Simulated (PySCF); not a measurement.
H₅NO₃Zr, SMILES [OH][Zr]([NH2])([OH])[OH], multiplicity 1. Geometry optimised at PBE-D3(BJ)/def2-SVP. The multiplicity is an assumed one; no other spin state was optimised. The structure was generated by enumeration; whether it is a known compound was not checked. The def2 effective core potentials stand for the cores of Zr; spin–orbit coupling is left out. One conformer was computed; it need not be the lowest.

Problem. Give the equilibrium geometry at PBE-D3(BJ)/def2-SVP (PySCF confirms it by a frequency run) as Cartesian coordinates in Å, and its point group. (The exact figures need the calculation; the answer reports its results.)

Solution. This is not unique; one that fits is point group Cs.
```xyz
10

Zr     0.0236    -0.0250     0.0000
O      0.9881    -0.3806     1.6529
H      1.3736    -0.8975     2.3725
O      0.9881    -0.3806    -1.6529
H      1.3736    -0.8975    -2.3725
O     -1.6015    -1.1081     0.0000
H     -2.5619    -1.2184     0.0000
N     -0.4303     1.9764     0.0000
H     -0.5567     2.5668     0.8301
H     -0.5567     2.5668    -0.8301
```
Charge 0, spin multiplicity 1.
